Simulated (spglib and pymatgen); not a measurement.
# Pr in R-3m

Space group R-3m, hexagonal axes (No. 166); a = b = 3.7597 Å, c = 26.9903 Å, α = β = 90.00°, γ = 120.00°

| atom | site | symmetry | x | y | z |
|---|---|---|---|---|---|
| Pr | 3a | -3m | 0.0000 | 0.0000 | 0.0000 |
| Pr | 6c | 3m | 0.0000 | 0.0000 | 0.2228 |

Q: List all atoms of the conventional cell.

A: 9 atoms, in fractional coordinates:

```tsv
atom	x	y	z
Pr	0.0000	0.0000	0.0000
Pr	0.3333	0.6667	0.6667
Pr	0.6667	0.3333	0.3333
Pr	0.0000	0.0000	0.2228
Pr	0.0000	0.0000	0.7772
Pr	0.3333	0.6667	0.4439
Pr	0.3333	0.6667	0.8895
Pr	0.6667	0.3333	0.1105
Pr	0.6667	0.3333	0.5561
```

The structure is the DFT-relaxed one (GGA, GGA+U or r2SCAN) of Materials Project entry mp-981544. Analysis: spglib and pymatgen, 0.01 Å.
